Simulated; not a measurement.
# MgBiS3 (built on the sites of a database entry of BaBiO3): from the cell to its phonons, part 2 of 2

How does MgBiS3 (built on the sites of a database entry of BaBiO3) vibrate, and is this structure a minimum?

DFT RPBE, scalar-relativistic, plane waves, PAW.

So far. Step 4 (Relaxing to small forces for the phonons): The forces vanish by symmetry and the pressure is -0.001 GPa, within the tolerances set. The cell now holds 28.52 Å³/atom. Step 5 (Zone-centre response): Before it was imposed, the acoustic sum rule was missed by 2.5e-5 eV/Å². Small misses are needed for a sound result but don't prove that mesh and cutoff are converged. The lowest optical mode is imaginary, 192.9i cm⁻¹, so the energy falls along it. The relaxed cell has a = 5.224 Å (conventional setting).

The structure was built from a prototype and need not be the compound's stable phase.

**6. The dispersion**

Stability and thermal properties need the whole zone. Linear response on a 2×2×2 q mesh gives force constants as far as a supercell of that size would.

File input.yaml:

```yaml
crystal:
  lattice:
    - [5.2242540258, 0.0, 0.0]
    - [0.0, 5.2242540258, 0.0]
    - [0.0, 0.0, 5.2242540258]
  atoms:
    - { symbol: Mg, position: [0.5, 0.5, 0.5] }
    - { symbol: Bi, position: [0.0, 0.0, 0.0] }
    - { symbol: S, position: [0.0, 0.5, 0.0] }
    - { symbol: S, position: [0.5, 0.0, 0.0] }
    - { symbol: S, position: [0.0, 0.0, 0.5] }
kpoints:
  mp_grid: { grid: [8, 8, 8] }
hamiltonian:
  xc: rpbe
scf:
  occupations: { method: methfessel_paxton, width: 0.2 }
output:
  eigenvalues: true
phonons:
  method: dfpt
  qmesh: [2, 2, 2]
  temperatures: { t_max: 1000, t_step: 50 }
  qpath:
    path:
      - [[0.0, 0.0, 0.0], [0.0, 0.5, 0.0], [0.5, 0.5, 0.0], [0.0, 0.0, 0.0], [0.5, 0.5, 0.5], [0.0, 0.5, 0.0]]
      - [[0.5, 0.5, 0.5], [0.5, 0.5, 0.0]]
    npoints: 10
```

Run with:

```
dft run input.yaml --threads 8 --pin off --max-ram 14336MiB --backend cpu --events-out ev --progress --plain --runs-dir out
```

Numbers of over 12 decimals in the logs are rounded to 6 here.

The log of the run:

```text
[...]
Crystal: 5 atoms, lattice volume = 142.585 Å³
Basis set: ecut = 420 eV, 2801 PW (Γ), exchange–correlation on 72×72×72 points (8 copies of the dense FFT grid, shifted against one another)
Bands: 27, of which v1, the nominal top of the filled ones, is band 22 counted from 1 (21 counted from 0)
Symmetry: 48 space group operations
k-points: 35 of 512
[...]
SCF iter   1: F=—  HF=-17054.264198 eV  |F-HF|=—  |Δ(HF+E_count)|=         —  Δρ=3.57e-3  dr2=6.80e-2  ethr=1.77e-3  ⟨swp⟩=6.4  Hψ=4465  notcnv=0
[...]
SCF iter  11: F=-17054.246703 eV  HF=-17054.246703 eV  |F-HF|=7.28e-12  |Δ(HF+E_count)|=  4.22e-10  S|Δr|=    0.00e0  Δρ=6.24e-8  dr2=9.32e-12  ethr=1.00e-12  ⟨swp⟩=9.5  Hψ=5705  notcnv=0
SCF 1 converged in 11 iterations: F = -17054.246703 eV  dr2 = 9.32e-12
[...]
phonons: the bands overlap, so this run is a metal and interpolates without the dipole-dipole term. If the crystal is really an insulator or semiconductor, its LO-TO splitting is missing
NSCF: frozen V_eff on 35 k-points
[...]
DFPT response loops at q = (0, 0, 0) (fractional): preconditioner auto → Kerker (q_TF=auto, 2.234 Å⁻¹) (partly filled bands, converged f_vac=0.003); β = 1.00, the filter's whole step (`scf.mixing.beta` (0.50) is not read by the response loops under this deck's `scf.mixing.preconditioner`; to damp them name `kerker` or `kerker_dos`, under which they read `scf.mixing.beta`, and type it under 1.00, their step now; both keys bind the ground state too); Broyden in place of MSR1
[...]
SCF converged after 11 iterations
[...]
Free energy (F): -17054.246703 eV
[...]
Internal energy: -17054.237570 eV  (E = F + TS)
E sigma→0 (E₀):  -17054.244420 eV
Entropy (-TS):   -0.009133 eV (-1.827 meV/atom)
Fermi energy:    4.631095 eV
[...]
--- Band table (eV; the first three rows and the last of 35) ---
  k-point 0: bands = [... 18 lower, 3.7167, 3.8471, 3.8471, 3.8471, 4.3013, 10.3506, 10.3506, 10.4770, ... 1 higher]
  k-point 1: bands = [... 18 lower, 3.6744, 3.7968, 3.8206, 3.8206, 4.7603, 9.7230, 10.0644, 10.0644, ... 1 higher]
  k-point 2: bands = [... 18 lower, 3.5141, 3.6815, 3.8177, 3.8177, 5.4357, 8.8637, 9.7686, 9.7686, ... 1 higher]
  k-point 34: bands = [... 18 lower, 4.3775, 4.7918, 4.7918, 4.7918, 6.3789, 6.3789, 6.3789, 6.9061, ... 1 higher]
--- Phonons (Γ-DFPT): 4 representative perturbations + reference (Σ response iterations 12) ---
  ASR residual: 3.257e-5 → 0.000e0 eV/Å²; symmetrization residual: 4.395e-6 eV/Å²
  ASR residual per site (eV/Å²): 2.03e-5 8.40e-7 3.26e-5 3.26e-5 3.26e-5
[...]
--- Phonons (arbitrary-q DFPT): 4 irreducible q on the 2×2×2 mesh ---
  q = [0.0000, 0.0000, 0.0000] (star 1, of the zone-centre solve; hermiticity 1.17e-6, symmetrization 4.34e-12): -192.88 -192.88 -192.88 -178.11 -178.11 -178.11 0.00 0.00 0.00 26.49 26.49 26.49 265.80 265.80 265.80
  q = [0.0000, 0.0000, -0.5000] (star 3, 9 solved perturbations in 975 linear systems a pass and spin channel, the states on 125 of 512 k-point pairs; hermiticity 5.70e-7, symmetrization 3.78e-8): -183.09 -183.09 -172.37 -127.75 -127.75 -121.72 -105.71 -57.79 -57.79 32.39 32.39 116.66 270.96 270.96 332.58
[...]
sum rule: each row above includes the acoustic sum rule's correction from the zone centre's row sums; it moved no ω² by more than (0.53 cm⁻¹)²
  mesh force constants: q→R imaginary residual 5.23e-18; ASR residual 3.257e-5 → 0.000e0 eV/Å²; symmetrization residual 1.421e-14 eV/Å²
  interpolated dispersion: 62 rows × 15 modes
  density of states and harmonic sums: on the 12×12×12 q-mesh, interpolated from the force constants of a 2×2×2 supercell (no non-analytic term)
  largest difference from the sums on the solved wave vectors: F 1.01e-1 eV, S 1.43e-4 and C_V 2.47e-5 eV/K
  zero-point energy: 0.076269 eV/cell   skipped modes (ω ≤ 0): 634, of them read as no rigid motion or as one in doubt: 631 (7.587e0 modes/cell left out, lowest -192.88 cm⁻¹)   left out of the sums: 5.06e-1 of the cell's modes: C_V's classical limit lies that fraction below 3 k_B per atom; for a crystal, a wire or a layer, F and S can be off by more, and a phonons.interpolated_qmesh denser along its periods is the remedy for the sampling
```

The job ended after 86 s (8 threads of Intel Xeon Platinum 8488C (Sapphire Rapids), shared host; peak memory 1.6 GiB; 10 min of CPU time).

This step gave:

```
sum-rule residual before enforcement                    : 3.26e-5 eV/Å²
lowest frequency on the path                            : -192.9 cm⁻¹
highest frequency on the path or at a solved wavevector : 341.0 cm⁻¹
lowest mode on the q mesh (acoustic modes at Γ apart)   : -192.9 cm⁻¹
```

Frequencies (cm⁻¹) solved at each irreducible wavevector; negative means imaginary. Frequencies by wavevector, by row:

```csv
q in reciprocal lattice units,star,mode 1,mode 2,mode 3,mode 4,mode 13,mode 14,mode 15
0 0 0,1,-192.9,-192.9,-192.9,-178.1,265.8,265.8,265.8
0 0 -0.5,3,-183.1,-183.1,-172.4,-127.8,271,271,332.6
0 -0.5 -0.5,3,-186.6,-186.6,-171.7,-140.6,277.6,320.8,336
-0.5 -0.5 -0.5,1,-191.6,-191.6,-191.6,-173,320.1,320.1,341
```

Interpolated from a 2×2×2 q mesh. The phonon branches at the labelled points (cm⁻¹):

```csv
point,branch 1,branch 2,branch 3,branch 4,branch 12,branch 13,branch 14,branch 15
Γ,-193,-193,-193,-178,26,266,266,266
halfway,-188,-188,-175,-169,86,268,268,300
X,-183,-183,-172,-128,117,271,271,333
halfway,-188,-170,-169,-169,120,274,299,332
M,-187,-187,-172,-141,123,278,321,336
halfway,-188,-178,-172,-171,90,271,296,304
Γ,-193,-193,-193,-178,26,266,266,266
halfway,-186,-186,-169,-150,92,297,297,309
R,-192,-192,-192,-173,126,320,320,341
halfway,-185,-177,-176,-169,122,298,303,331
X,-183,-183,-172,-128,117,271,271,333
jump to R,-192,-192,-192,-173,126,320,320,341
halfway,-188,-188,-172,-172,125,301,320,336
M,-187,-187,-172,-141,123,278,321,336
```

Tetrahedra on a 12×12×12 mesh, mean over bins of 5 cm-1. Interpolated from a 2×2×2 q mesh. The phonon density of states by wavenumber; read off at these points:

wavenumber (cm⁻¹), phonon density of states (1/cm⁻¹/cell) and a bar:
```
     -192      0.011 #
     -188      0.228 ##############################
     -178      0.077 ##########
     -168      0.157 #####################
     -162      0.073 ##########
     -148      0.048 ######
     -132      0.043 ######
     -122      0.020 ###
     -108      0.014 ##
      -92      0.007 #
      -78      0.012 ##
      -62      0.025 ###
      -48      0.021 ###
      -32      0.018 ##
      -18      0.014 ##
       -2      0.014 ##
        8      0.015 ##
       22      0.023 ###
       38      0.041 #####
       52      0.035 #####
       68      0.038 #####
       82      0.034 ####
       98      0.036 #####
      112      0.049 ######
      118      0.071 #########
      128      0.002 
      142      0.000 
      152      0.000 
      168      0.000 
      182      0.000 
      198      0.000 
      212      0.000 
      228      0.000 
      242      0.000 
      258      0.000 
      272      0.067 #########
      282      0.047 ######
      298      0.036 #####
      312      0.043 ######
      328      0.046 ######
      332      0.053 #######
      342      0.000
```

The partial phonon density of states has structure finer than the step of the table below, so its rows give means over 20 cm⁻¹, whole bins alone (the curve runs from -203 to 360 cm⁻¹). Peaks (cm⁻¹: height): Bi 48.5: 0.0351, 73.3: 0.0405, 98.1: 0.0436, 115.8: 0.0621; Mg -185.2: 0.0970; S -171.0: 0.120, -71.9: 0.0241, 37.9: 0.0163, 275.1: 0.0578, 303.4: 0.0465.

Phonopy on the run's constants, 11x11x11 mesh, Gaussian sigma 4.0 cm-1. Interpolated from a 2×2×2 q mesh. Partial phonon density of states against wavenumber; means over each step; values in 1/cm⁻¹/cell:

```csv
wavenumber (cm⁻¹),Bi,Mg,S
-180,2.2e-4,0.0607,0.0653
-160,8.1e-5,0.0209,0.0590
-140,3.4e-5,0.00660,0.0360
-120,3.3e-5,0.00523,0.0164
-100,3.2e-5,0.00359,0.00713
-80,1.2e-4,0.00268,0.0132
-60,2.3e-4,0.00475,0.0196
-40,2.0e-4,0.00560,0.0149
-20,2.2e-4,0.00464,0.0107
0,5.2e-4,0.00154,0.00338
20,0.00458,0.00537,0.0109
40,0.0238,0.00565,0.0133
60,0.0158,0.00442,0.0114
80,0.0228,0.00365,0.0102
100,0.0321,0.00205,0.00573
120,0.0444,5.4e-4,5.2e-4
140,8.4e-4,9.6e-6,6.1e-6
160,0,0,0
180,0,0,0
200,0,0,0
220,0,0,0
240,0,0,0
260,5.6e-4,5.5e-6,0.00862
280,0.00241,1.3e-5,0.0467
300,8.2e-4,8.2e-6,0.0352
320,2.3e-4,8.2e-6,0.0394
340,3.1e-5,3.5e-6,0.0161
```

Symmetry leaves 4 wavevectors to solve. The lowest mode among them, the acoustic zeros apart, lies at Γ and is imaginary, 192.9i cm⁻¹, so the energy falls along it.

**7. Isotope substitution, element Mg, natural mass 24.305 amu**

An isotope changes the mass and not the force constants, so no new electronic calculation is needed; the shifts show which modes move this element.

The same force constants with the mass of Mg changed from 24.305 to 25.983 u (phonopy, no LO-TO term). Both lists are sorted by frequency; levels can cross, so a row need not hold one and the same mode. Modes under 3 cm⁻¹ are left out. Isotope shifts, by row, the first 40 of 57 rows:

```csv
q,rank,natural mass (cm⁻¹),changed mass (cm⁻¹)
0 0 0,1,-192.9,-188.5
0 0 0,2,-192.9,-188.5
0 0 0,3,-192.9,-188.5
0 0 0,4,-178.1,-178.1
0 0 0,5,-178.1,-178.1
0 0 0,6,-178.1,-178.1
0 0 0,10,26.49,26.29
0 0 0,11,26.49,26.29
0 0 0,12,26.49,26.29
0 0 0,13,265.8,265.8
0 0 0,14,265.8,265.8
0 0 0,15,265.8,265.8
0 0 -0.5,1,-183.1,-179.1
0 0 -0.5,2,-183.1,-179.1
0 0 -0.5,3,-172.4,-172.4
0 0 -0.5,4,-127.8,-127.8
0 0 -0.5,5,-127.8,-127.8
0 0 -0.5,6,-121.7,-117.7
0 0 -0.5,7,-105.7,-105.7
0 0 -0.5,8,-57.79,-57.12
0 0 -0.5,9,-57.79,-57.12
0 0 -0.5,10,32.39,32.39
0 0 -0.5,11,32.39,32.39
0 0 -0.5,12,116.7,116.7
0 0 -0.5,13,271,271
0 0 -0.5,14,271,271
0 0 -0.5,15,332.6,332.6
0 -0.5 -0.5,1,-186.6,-183.1
0 -0.5 -0.5,2,-186.6,-183.1
0 -0.5 -0.5,3,-171.7,-171.7
0 -0.5 -0.5,4,-140.6,-135.9
0 -0.5 -0.5,5,-119.4,-119.4
0 -0.5 -0.5,6,-119.4,-119.4
0 -0.5 -0.5,7,-40.26,-40.26
0 -0.5 -0.5,8,4.74,4.68
0 -0.5 -0.5,9,4.74,4.68
0 -0.5 -0.5,10,43.82,43.82
0 -0.5 -0.5,11,123.2,123.1
0 -0.5 -0.5,12,123.2,123.1
0 -0.5 -0.5,13,277.6,277.6
```

A mode of this element alone would shift by -3.28 %. The highest zone-centre frequency without the field goes from 265.8 to 265.8 cm⁻¹ (-0.0 %).

**8. Isotope substitution, element S, natural mass 32.06 amu**

The same for S, from 32.06 to 33.97 u.

The same force constants with the mass of S changed from 32.060 to 33.968 u (phonopy, no LO-TO term). Both lists are sorted by frequency; levels can cross, so a row need not hold one and the same mode. Modes under 3 cm⁻¹ are left out. Isotope shifts, by row, the first 40 of 57 rows:

```csv
q,rank,natural mass (cm⁻¹),changed mass (cm⁻¹)
0 0 0,1,-192.9,-191.2
0 0 0,2,-192.9,-191.2
0 0 0,3,-192.9,-191.2
0 0 0,4,-178.1,-173
0 0 0,5,-178.1,-173
0 0 0,6,-178.1,-173
0 0 0,10,26.49,26.12
0 0 0,11,26.49,26.12
0 0 0,12,26.49,26.12
0 0 0,13,265.8,258.8
0 0 0,14,265.8,258.8
0 0 0,15,265.8,258.8
0 0 -0.5,1,-183.1,-181.3
0 0 -0.5,2,-183.1,-181.3
0 0 -0.5,3,-172.4,-167.5
0 0 -0.5,4,-127.8,-124.1
0 0 -0.5,5,-127.8,-124.1
0 0 -0.5,6,-121.7,-121.7
0 0 -0.5,7,-105.7,-102.7
0 0 -0.5,8,-57.79,-56.68
0 0 -0.5,9,-57.79,-56.68
0 0 -0.5,10,32.39,32.33
0 0 -0.5,11,32.39,32.33
0 0 -0.5,12,116.7,116.6
0 0 -0.5,13,271,263.7
0 0 -0.5,14,271,263.7
0 0 -0.5,15,332.6,323.1
0 -0.5 -0.5,1,-186.6,-184.4
0 -0.5 -0.5,2,-186.6,-184.4
0 -0.5 -0.5,3,-171.7,-166.8
0 -0.5 -0.5,4,-140.6,-140.6
0 -0.5 -0.5,5,-119.4,-116
0 -0.5 -0.5,6,-119.4,-116
0 -0.5 -0.5,7,-40.26,-39.11
0 -0.5 -0.5,8,4.74,4.66
0 -0.5 -0.5,9,4.74,4.66
0 -0.5 -0.5,10,43.82,43.75
0 -0.5 -0.5,11,123.2,123.2
0 -0.5 -0.5,12,123.2,123.2
0 -0.5 -0.5,13,277.6,270.1
```

A mode of this element alone would shift by -2.85 %. The highest zone-centre frequency without the field goes from 265.8 to 258.8 cm⁻¹ (-2.6 %).

**9. What came out**

| Property | Result |
| --- | --- |
| space group after relaxation (within 0.01 Å) | Pm-3m |
| volume per atom | 28.5 Å³ |
| electronic character | no gap on this mesh |
| highest optical mode at the zone centre (no LO-TO term) | 266 cm⁻¹ |
| lowest optical zone-centre mode | -193 cm⁻¹ |
| lowest mode on the q mesh (acoustic modes at Γ apart) | -193 cm⁻¹ |
| highest frequency on the path or at a solved wavevector | 341 cm⁻¹ |
| imaginary modes on the 2×2×2 q mesh | yes |

What this shows: Modes are clearly imaginary (beyond 10i cm⁻¹) at 4 of the 4 irreducible wavevectors, most at Γ (192.9i cm⁻¹), so this structure is not a minimum of the energy. The optical modes at Γ span -193 to 266 cm⁻¹ (negative means imaginary). The highest mode in this list at Γ, 265.8 cm⁻¹, is mostly motion of S (93 % of the kinetic energy). With no gap, or one that is small against the smearing, the frequencies hang on the k mesh and the smearing, most of all near Kohn anomalies. The phonon runs are without spin polarisation, although the cell has an odd electron count. Spin-orbit coupling is left out, which can matter for the heavy elements here. The starting cell was built on a prototype and not taken from a measurement, so the phase need not exist. These are harmonic frequencies at zero temperature: anharmonic shifts, linewidths and thermal expansion are left out.

[Logs are printed without paths, hosts, clocks, repeated set-up lines and the standing remarks that a program may print on its own settings, such as how far it seeks lower states.]

[Hosts, paths, dates, database ids (printed as entryN), source tags and the programs' standing remarks are cut or masked in the printed files.]
